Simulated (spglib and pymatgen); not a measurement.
Space group P6/mmm (No. 191); a = b = 5.7149 Å, c = 4.4648 Å, α = β = 90.00°, γ = 120.00°

```json
[
 {"atom": "Rh", "site": "3f", "symmetry": "mmm", "x": "0.0000", "y": "0.5000", "z": "0.0000"},
 {"atom": "Pb", "site": "2d", "symmetry": "-6m2", "x": "0.3333", "y": "0.6667", "z": "0.5000"},
 {"atom": "Pb", "site": "1a", "symmetry": "6/mmm", "x": "0.0000", "y": "0.0000", "z": "0.0000"}
]
```

All Pb atoms are moved by 0.15 Å along [111], the rest is kept.

Give the symmetry of the changed crystal and its independent sites.

Monoclinic, point group m (order 2, from 24), Pearson symbol mS12. Sites in one of the equivalent settings:

Space group Cm (No. 8); a = 5.7149 Å, b = 9.8985 Å, c = 4.4648 Å, α = β = γ = 90.00°

```json
[
 {"atom": "Rh", "site": "4b", "symmetry": "1", "x": "0.2500", "y": "0.2500", "z": "0.0000"},
 {"atom": "Rh", "site": "2a", "symmetry": "m", "x": "0.0000", "y": "0.5000", "z": "0.0000"},
 {"atom": "Pb", "site": "4b", "symmetry": "1", "x": "0.5207", "y": "0.1667", "z": "0.5207"},
 {"atom": "Pb", "site": "2a", "symmetry": "m", "x": "0.0207", "y": "0.0000", "z": "0.0207"}
]
```

Coordinates from mp-442 of the Materials Project (computed, not measured). Worked out with spglib and pymatgen to 0.01 Å.
